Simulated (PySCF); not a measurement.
Gas-phase reaction: 2 WO₂Cl₂ + 3 Cl₂ + H₂ → 2 WOCl₄ + 2 HOCl

Energies from PySCF, thermal terms from the rigid-rotor harmonic-oscillator model, ideal gas at 1 bar. † marks an energy on the PBE0/def2-TZVP geometry and frequencies. MP2 and CCSD(T) freeze the core. All species are closed-shell singlets. W: scalar-relativistic def2 core potential, no spin-orbit coupling. MP2 isn't extrapolated to the basis-set limit. CCSD(T) isn't extrapolated to the basis-set limit. Warning, large T1 diagnostic: WO₂Cl₂, WOCl₄ (CCSD(T)/def2-SVP†).

| level | ΔH°(298 K), kJ |
|---|---|
| CCSD(T)/def2-SVP† | -83 |
| HF/def2-TZVP† | … |
| M06-2X/def2-TZVP† | -89 |
| MP2/def2-SVP† | … |
| ωB97X-V/def2-TZVP† | -93 |

Question: Fill in the missing entries.

Answer: 
- HF/def2-TZVP†, ΔH°(298 K), kJ: -73
- MP2/def2-SVP†, ΔH°(298 K), kJ: -73
